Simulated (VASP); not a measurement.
**HgPb with PBE + TS: from relaxation to properties**

What structure does HgPb take at this level, and what are its properties? The steps: first try, full relaxation (PBE + TS), second relaxation, density, ELF and potential (PBE + TS), bands along the symmetry lines (PBE + TS), density of states (PBE + TS), bands along the symmetry lines (PBE + TS + SOC), volume scan with PBE + TS and fit for PBE + TS. The cell is invented: it takes the structure of a Materials Project entry for CaPb (space group 123 there), with some of its atoms replaced by other elements, volume scaled by an estimate. It may not be a known or stable phase. The atoms of the start are displaced at random from the sites of a P4/mmm cell.

Calculated with VASP 6.6.1; PBE with TS; plane waves and PAW (Pb_d, Hg), in the first sound run; inputs show where later runs differ.

## (1) Starting point

Before any relaxation, the start is as follows. It takes space group Pm (No. 6, monoclinic). That holds within 0.01 Å; VASP, at its tighter tolerance, finds 1 operation. The conventional cell has a = 3.243 Å, b = 3.243 Å, c = 4.208 Å, α = 90.00°, β = 90.00°, γ = 90.00°. Nearest to Pb lie 8 Hg at 3.09 to 3.14 Å and 4 Pb at 3.24 Å. Nearest to Hg lie 8 Pb at 3.09 to 3.14 Å and 4 Hg at 3.24 Å. It derives from CaPb. it takes the structure of a Materials Project entry for CaPb (space group 123 there), with some of its atoms replaced by other elements, volume scaled by an estimate. Farther neighbours are not listed. That group holds within 0.01 Å; judged at 0.001 Å it is P1 (No. 1).

Structure file:

```xyz
2
Lattice="3.2430 0.0000 0.0000 0.0000 3.2430 0.0000 0.0000 0.0000 4.2076" Properties=species:S:1:pos:R:3 pbc="T T T"
Pb    1.6140    1.6112    2.0945
Hg    0.0118   -0.0074    0.0123
```

## (2) First try

This run is made with a changed input; what comes of it follows.

File INCAR:

```
SYSTEM = HgPb
PREC = Accurate
ENCUT = 400
EDIFF = 1E-06
NELM = 56
ISMEAR = 1
SIGMA = 0.2
LREAL = .FALSE.
ALGO = Normal
GGA = PE
IVDW = 20
LORBIT = 11
LWAVE = .FALSE.
LCHARG = .FALSE.
IBRION = 3
NSW = 30
ISIF = 3
EDIFFG = -0.01
POTIM = 3
```

File POSCAR:

```
HgPb
1.0
    3.2429700000      0.0000000000      0.0000000000
    0.0000000000      3.2429700000      0.0000000000
    0.0000000000      0.0000000000      4.2075740000
Pb Hg
1 1
Direct
    0.4976960000      0.4968210000      0.4977930000
    0.0036470000     -0.0022710000      0.0029210000
```

File KPOINTS:

```
Automatic mesh
0
Gamma
8 8 6
0 0 0
```

PAW data sets: Pb_d and Hg (PBE family, release 64).

On the command line:

```sh
$ mpirun -np 1 vasp_std
```

Numbers of over 12 decimals in the logs are rounded to 6 here.

The program printed:

```text
[banner, memory and clock lines left out]
running    1 mpi-ranks, on    1 nodes
[...]
LDA part: xc-table for (Slater+PW92), standard interpolation
 POSCAR, INCAR and KPOINTS ok, starting setup
[...]
entering main loop
       N       E                     dE             d eps       ncg     rms          rms(c)
DAV:   1     0.215260035337E+03    0.21526E+03   -0.12183E+04  6720   0.155E+03
DAV:   2     0.628978250798E+01   -0.20897E+03   -0.20467E+03  6729   0.395E+02
DAV:   3    -0.311912268451E+01   -0.94089E+01   -0.93428E+01  8331   0.998E+01
DAV:   4    -0.325781441464E+01   -0.13869E+00   -0.13861E+00  7992   0.121E+01
[...]
DAV:  11    -0.305878638482E+01    0.13008E-05   -0.77350E-06  8335   0.319E-02    0.509E-03
DAV:  12    -0.305878751655E+01   -0.11317E-05   -0.19062E-06  5414   0.169E-02    0.698E-04
DAV:  13    -0.305878751789E+01   -0.13320E-08   -0.20779E-07  3675   0.749E-03
 augmentation electrons   25.961877
 total        electrons   25.961877
 augmentation electrons   157.639404727607
 total        electrons   157.639404727607
 augmentation electrons   10.118976
 soft         electrons   15.842902
 total        electrons   25.961878
 translations:           2           2           2
   1 F= -.38453565E+01 E0= -.38437765E+01  d E =-.384536E+01
quench:  g(F)=  0.108E-01 g(S)=  0.813E+01 dE (1.order)=-0.163E+02
[...]
N       E                     dE             d eps       ncg     rms          rms(c)
DAV:   1     0.392396195667E+03    0.39545E+03   -0.91569E+03 10196   0.233E+02    0.316E+02
DAV:   2     0.343419211390E+03   -0.48977E+02   -0.12387E+03  8341   0.180E+02    0.510E+02
DAV:   3     0.350055517506E+03    0.66363E+01   -0.34624E+01  7786   0.321E+01    0.563E+02
DAV:   4     0.419113948775E+03    0.69058E+02   -0.42008E+01  6752   0.397E+01    0.607E+02
[...]
DAV:  27     0.496059236732E+03   -0.14209E+00   -0.74270E-02  8213   0.125E+00    0.127E+00
DAV:  28     0.496039519812E+03   -0.19717E-01   -0.54209E-03  8494   0.306E-01    0.815E-01
DAV:  29     0.496033637238E+03   -0.58826E-02   -0.12385E-03  8568   0.199E-01    0.234E-01
 hard stop encountered!  aborting job ...
|                                                                             |
|           W    W    AA    RRRRR   N    N  II  N    N   GGGG   !!!           |
|           W    W   A  A   R    R  NN   N  II  NN   N  G    G  !!!           |
|           W    W  A    A  R    R  N N  N  II  N N  N  G       !!!           |
|           W WW W  AAAAAA  RRRRR   N  N N  II  N  N N  G  GGG   !            |
|           WW  WW  A    A  R   R   N   NN  II  N   NN  G    G                |
|           W    W  A    A  R    R  N    N  II  N    N   GGGG   !!!           |
|                                                                             |
|     The electronic self-consistency was not achieved in the given           |
|     number of steps (NELM). The forces and other quantities evaluated       |
|     might not be reliable so examine the results carefully. If you find     |
|     spurious results, we suggest increasing NELM, if you were close to      |
|     convergence or switching to a different ALGO or adjusting the           |
|     density mixing parameters otherwise.                                    |
|                                                                             |

 soft stop encountered!  aborting job ...
 augmentation electrons   26.092511
 total        electrons   26.092511
 augmentation electrons   160.467873478068
 total        electrons   160.467873478068
 augmentation electrons  -1.978544
 soft         electrons   28.071039
 total        electrons   26.092495
 translations:           1           1           1
   2 F= 0.49596258E+03 E0= 0.49596310E+03  d E =-.155866E-02
 deleting file STOPCAR
```

Elapsed: 4.1 min, on 1 MPI rank of Intel Xeon Platinum 8488C (Sapphire Rapids), shared host; peak memory 0.23 GiB.

The logs omit lines about the potential files and the build; timing stands in the text.

The run was stopped at its time limit, by a STOPCAR file.

By then 1 ionic step had been finished.

The fault in the input: ionic step far too long (POTIM = 3.0 and IBRION = 3). Lower POTIM, or use IBRION = 2.

## (3) Full relaxation (PBE + TS)

The start need not lie at this functional's minimum. ISIF = 3 frees volume, shape and positions, and EDIFFG sets the threshold on forces and stress at which the search stops.

File INCAR:

```
SYSTEM = HgPb
PREC = Accurate
ENCUT = 400
EDIFF = 1E-06
NELM = 100
ISMEAR = 1
SIGMA = 0.2
LREAL = .FALSE.
ALGO = Normal
GGA = PE
IVDW = 20
LORBIT = 11
LWAVE = .FALSE.
LCHARG = .FALSE.
IBRION = 2
NSW = 60
ISIF = 3
EDIFFG = -0.01
```

POSCAR is that of step 2.

KPOINTS is that of step 2.

On the command line:

```sh
$ mpirun -np 1 vasp_std
```

The program printed:

```text
[... set-up lines as in an earlier step ...]
 entering main loop
       N       E                     dE             d eps       ncg     rms          rms(c)
[... 13 cycles as in an earlier step ...]
 augmentation electrons   25.961877
 total        electrons   25.961877
 augmentation electrons   157.639404727607
 total        electrons   157.639404727607
 augmentation electrons   10.118976
 soft         electrons   15.842902
 total        electrons   25.961878
 translations:           2           2           2
   1 F= -.38453565E+01 E0= -.38437765E+01  d E =-.384536E+01
 curvature:   0.00 expect dE= 0.000E+00 dE for cont linesearch  0.000E+00
 trial: gam= 0.00000 g(F)=  0.180E-02 g(S)=  0.135E+01 ort = 0.000E+00 (trialstep = 0.100E+01)
 search vector abs. value=  0.136E+01
 bond charge predicted
       N       E                     dE             d eps       ncg     rms          rms(c)
DAV:   1    -0.262013472419E+02   -0.23143E+02   -0.81664E+02  6853   0.571E+02    0.629E+01
DAV:   2    -0.748648897502E+01    0.18715E+02   -0.57478E+01  6915   0.110E+02    0.217E+01
DAV:   3    -0.451904069995E+01    0.29674E+01   -0.48468E+00  7650   0.303E+01    0.186E+01
DAV:   4    -0.362575777481E+01    0.89328E+00   -0.23724E+00  8254   0.213E+01    0.608E+00
DAV:   5    -0.360282464135E+01    0.22933E-01   -0.81030E-02  7906   0.265E+00    0.485E-01
DAV:   6    -0.360290129361E+01   -0.76652E-04   -0.54419E-03  7427   0.724E-01    0.225E-01
DAV:   7    -0.360300034355E+01   -0.99050E-04   -0.89059E-04  7078   0.354E-01    0.659E-02
DAV:   8    -0.360303296905E+01   -0.32626E-04   -0.12642E-04  8491   0.115E-01    0.875E-03
DAV:   9    -0.360303417640E+01   -0.12073E-05   -0.65545E-06  7859   0.269E-02    0.771E-03
DAV:  10    -0.360303414893E+01    0.27466E-07   -0.62976E-07  3732   0.112E-02
 augmentation electrons   25.923737
 total        electrons   25.923737
 augmentation electrons   186.614218666321
 total        electrons   186.614218666321
 augmentation electrons   10.147560
 soft         electrons   15.776177
 total        electrons   25.923737
 translations:           2           2           2
   2 F= -.41444625E+01 E0= -.41437483E+01  d E =-.299106E+00
[... from here on, the cycles between the ionic steps are left out ...]
   3 F= -.42234914E+01 E0= -.42227879E+01  d E =-.378135E+00
   4 F= -.42234578E+01 E0= -.42227739E+01  d E =-.378101E+00
   5 F= -.42347252E+01 E0= -.42344960E+01  d E =-.112675E-01
   6 F= -.42536982E+01 E0= -.42551178E+01  d E =-.302404E-01
   7 F= -.42536912E+01 E0= -.42551446E+01  d E =-.302334E-01
   8 F= -.42537013E+01 E0= -.42551684E+01  d E =-.101063E-04
   9 F= -.42538172E+01 E0= -.42552772E+01  d E =-.126023E-03
  10 F= -.42538243E+01 E0= -.42552857E+01  d E =-.133147E-03
  11 F= -.42537869E+01 E0= -.42552512E+01  d E =-.957596E-04
  12 F= -.42538123E+01 E0= -.42552754E+01  d E =-.121175E-03
  13 F= -.42538109E+01 E0= -.42552737E+01  d E =-.119721E-03
  14 F= -.42538198E+01 E0= -.42552818E+01  d E =-.128605E-03
  15 F= -.42538164E+01 E0= -.42552786E+01  d E =-.125242E-03
  16 F= -.42538141E+01 E0= -.42552766E+01  d E =-.122978E-03
  17 F= -.42538443E+01 E0= -.42553053E+01  d E =-.301590E-04
 ZBRENT: can't locate minimum, use default step
 trial-energy change:   -0.000030  1 .order   -0.000026   -0.000027   -0.000024
 step:   5.4603(harm= 12.3593)  dis= 0.00367  next Energy=    -4.253938 (dE=-0.124E-03)
 bond charge predicted
       N       E                     dE             d eps       ncg     rms          rms(c)
DAV:   1    -0.364781869374E+01   -0.74308E-04   -0.12876E-01  6912   0.249E+00    0.414E-02
DAV:   2    -0.364799097571E+01   -0.17228E-03   -0.21482E-03  9521   0.458E-01    0.244E-02
DAV:   3    -0.364797568956E+01    0.15286E-04   -0.32345E-05  9305   0.750E-02    0.123E-02
DAV:   4    -0.364797127165E+01    0.44179E-05   -0.11244E-05  9008   0.495E-02    0.347E-03
DAV:   5    -0.364797091162E+01    0.36003E-06   -0.11777E-06  3719   0.134E-02
 augmentation electrons   25.918306
 total        electrons   25.918306
 augmentation electrons   229.693073327137
 total        electrons   229.693073327137
 augmentation electrons   10.120443
 soft         electrons   15.797863
 total        electrons   25.918306
 translations:           2           2           2
  18 F= -.42538986E+01 E0= -.42553545E+01  d E =-.844281E-04
 curvature:  -3.87 expect dE=-0.192E-04 dE for cont linesearch -0.863E-05
 trial: gam=-0.11709 g(F)=  0.290E-05 g(S)=  0.207E-05 ort = 0.679E-05 (trialstep = 0.218E+01)
 search vector abs. value=  0.366E-05
 reached required accuracy - stopping structural energy minimisation
```

It took 8.1 min on 1 MPI rank; peak memory 0.24 GiB.

From OUTCAR (step 3):

```text
ion  position               nearest neighbor table
   1  0.498  0.497  0.498-   2 3.09   2 3.09   2 3.11   2 3.11   2 3.12   2 3.12   2 3.14   2 3.14

  LATTYP: Found a simple tetragonal cell.
 ALAT       =     3.2429700000
 C/A-ratio  =     1.2974446264

 Subroutine GETGRP returns: Found  1 space group operations
 (whereof  1 operations were pure point group operations)

The static configuration has the point symmetry C_1 .

 Found    196 irreducible k-points:

   k-points           NKPTS =    196   k-points in BZ     NKDIM =    196   number of bands    NBANDS=     17

   dimension x,y,z NGX =    24 NGY =   24 NGZ =   28
   dimension x,y,z NGXF=    48 NGYF=   48 NGZF=   56

   ENCUT  =  400.0 eV  29.40 Ry    5.42 a.u.   5.29  5.29  6.86*2*pi/ulx,y,z

   NELECT =      26.0000    total number of electrons

 k-points in reciprocal lattice and weights: Automatic mesh
   0.00000000  0.00000000  0.00000000       0.003
   0.12500000  0.00000000  0.00000000       0.005
   0.00000000  0.12500000  0.00000000       0.005
   0.25000000  0.00000000  0.00000000       0.005
   0.00000000  0.25000000  0.00000000       0.005
   0.37500000  0.00000000  0.00000000       0.005
   0.00000000  0.37500000  0.00000000       0.005
   0.50000000  0.00000000  0.00000000       0.003
   0.00000000  0.50000000  0.00000000       0.003
[...]
-0.37500000  0.50000000  0.50000000       0.005
   0.50000000  0.50000000  0.50000000       0.003

 average (electrostatic) potential at core
       1 -92.1551       2 -38.1609

 E-fermi :   5.4112

 k-point     1 :       0.0000    0.0000    0.0000
  band No.  band energies     occupation
    ...
      9      -1.3395      2.00000
     10      -1.3394      2.00000
     11      -1.2201      2.00000
     12       3.7306      2.00000
     13       4.6285      2.00000
     14       7.8181     -0.00000
     15       7.8186     -0.00000
     16      12.1243      0.00000
     17      13.2237      0.00000

 k-point     2 :       0.1250    0.0000    0.0000
  band No.  band energies     occupation
    ...
      9      -1.4169      2.00000
     10      -1.3400      2.00000
     11      -1.2657      2.00000
     12       3.3284      2.00000
     13       4.9445      2.00472
     14       7.1560     -0.00000
     15       8.0918     -0.00000
     16      12.5332      0.00000
     17      14.3781      0.00000

 k-point     3 :       0.0000    0.1250    0.0000
  band No.  band energies     occupation
    ...
      9      -1.4169      2.00000
     10      -1.3400      2.00000
     11      -1.2657      2.00000
     12       3.3285      2.00000
     13       4.9445      2.00473
     14       7.1562     -0.00000
     15       8.0913     -0.00000
     16      12.5328      0.00000
     17      14.3789      0.00000

  Hirshfeld charges:
            ion         q(e)
   ------------------------------
      1     Pb      -0.04921266
      2     Hg       0.04921266

  Number of pair interactions contributing to vdW energy:   29316

  Edisp (eV):   -0.60593

  Total       0.00351     0.00344     0.00497    -0.00003     0.00068     0.00423
  in kB       0.10490     0.10289     0.14858    -0.00096     0.02028     0.12632
  external pressure =        0.12 kB  Pullay stress =        0.00 kB

  energy-cutoff  :      400.00
  volume of cell :       53.63
      direct lattice vectors                 reciprocal lattice vectors
     3.558288560  0.000013136 -0.000959837     0.281033999 -0.000001037  0.000068036
     0.000013163  3.558197665 -0.000151544    -0.000001035  0.281041161  0.000010762
    -0.001025492 -0.000162215  4.235948398     0.000063680  0.000010054  0.236074657

 POSITION                                       TOTAL-FORCE (eV/Angst)
 -----------------------------------------------------------------------------------
      1.77851      1.76888      2.11905         0.005412      0.000745     -0.000434
      0.00492      3.54895      0.00124        -0.005412     -0.000745      0.000434
 -----------------------------------------------------------------------------------
    total drift:                               -0.000988     -0.000329      0.000147

  FREE ENERGIE OF THE ION-ELECTRON SYSTEM (eV)
  ---------------------------------------------------
  free  energy   TOTEN  =        -4.2538985705 eV

  energy  without entropy=       -4.2582665050  energy(sigma->0) =       -4.25535455

 reached required accuracy - stopping structural energy minimisation

 total charge
# of ion       s       p       d       tot
------------------------------------------
    1        1.408   0.699   9.817  11.923
    2        0.897   0.273   9.301  10.471
--------------------------------------------------
tot          2.305   0.972  19.117  22.395

[... 3 further parts left out ...]
```

CONTCAR:

```
HgPb
   1.00000000000000
     3.5582885602420937    0.0000131355593169   -0.0009598372188957
     0.0000131632542462    3.5581976645258542   -0.0001515440263877
    -0.0010254923382971   -0.0001622148790221    4.2359483978943526
  Pb              Hg
     1     1
Direct
     0.4999642674790891    0.4971485245153091    0.5003848284395148
     0.0013787325209094    0.9974014754846876    0.0003291715604871
```

The k-mesh is coarse for a metal. After so large a change of volume the plane waves of the start cell no longer fit, so the final stress carries a basis-set error. Dispersion corrections of this kind ignore metallic screening and tend to overbind metals.

Step by step:

```csv
step,energy less that of the first step (eV),largest force (eV/Å),pressure (GPa),volume (Å³)
1,0.0000,0.1365,15.64,44.25
2,-0.2991,0.0106,-3.87,59.57
3,-0.3781,0.0347,-0.04,53.57
4,-0.3781,0.0334,-0.20,53.77
5,-0.3894,0.0277,-0.26,53.82
6,-0.4083,0.0157,-0.23,53.89
7,-0.4083,0.0163,-0.22,53.89
8,-0.4083,0.0139,0.15,53.46
9,-0.4085,0.0155,-0.02,53.69
10,-0.4085,0.0146,-0.04,53.65
11,-0.4084,0.0145,0.06,53.56
12,-0.4085,0.0152,0.02,53.60
13,-0.4085,0.0161,0.04,53.61
14,-0.4085,0.0156,0.00,53.63
15,-0.4085,0.0140,0.00,53.62
16,-0.4085,0.0139,0.01,53.62
17,-0.4085,0.0122,0.01,53.62
18,-0.4085,0.0055,0.01,53.63
```

```csv
cell as run,before,after,change
a (Å),3.243,3.558,+9.7 %
b (Å),3.243,3.558,+9.7 %
c (Å),4.208,4.236,+0.7 %
β (°),90.00,90.03,+0.0 %
volume (Å³/atom),22.13,26.82,+21.2 %
```

The atoms that moved most (Å, as changes of fractional coordinates times the final cell):

```csv
atom,dx,dy,dz,length
Pb1,0.008,0.001,0.011,0.014
Hg2,-0.008,-0.001,-0.011,0.014
```

The relaxed structure:

```cif
data_structure
_symmetry_space_group_name_H-M 'P 1'
_symmetry_Int_Tables_number 1
_cell_length_a 3.5583
_cell_length_b 3.5582
_cell_length_c 4.2359
_cell_angle_alpha 90.005
_cell_angle_beta 90.029
_cell_angle_gamma 90.000
_cell_volume 53.63
loop_
_atom_site_label
_atom_site_type_symbol
_atom_site_fract_x
_atom_site_fract_y
_atom_site_fract_z
_atom_site_occupancy
Pb1 Pb 0.49996 0.49715 0.50038 1
Hg2 Hg 0.00138 0.99740 0.00033 1
```

This step gave:

```yaml
electrons: 26
bands: 17
irreducible_k_points: 196
symmetry_operations: 1
free_energy_toten: -4.254 eV
energy_at_zero_smearing: -4.255 eV
fermi_energy: 5.411 eV
pressure: 0.01188 GPa
metallic: yes
scf_cycles_over_all_ionic_steps: 107
```

It ends with a largest force of 0.005 eV/Å and a pressure of 0.01 GPa.

(Continued in part 2 of 5.)

[Lines on the potential files, build, host, timing and source positions are cut from VASP's logs without a mark.]

[Logs are printed without paths, hosts, clocks, repeated set-up lines and the standing remarks that a program may print on its own settings, such as how far it seeks lower states.]

[Hosts, paths, dates, database ids (printed as entryN), source tags and the programs' standing remarks are cut or masked in the printed files.]

[A measured line is paired with the nearest computed mode of its activity, which favours agreement.]

[In band tables of VASP the shares of atoms and orbitals are scaled to a sum of 1 inside the atoms' spheres.]
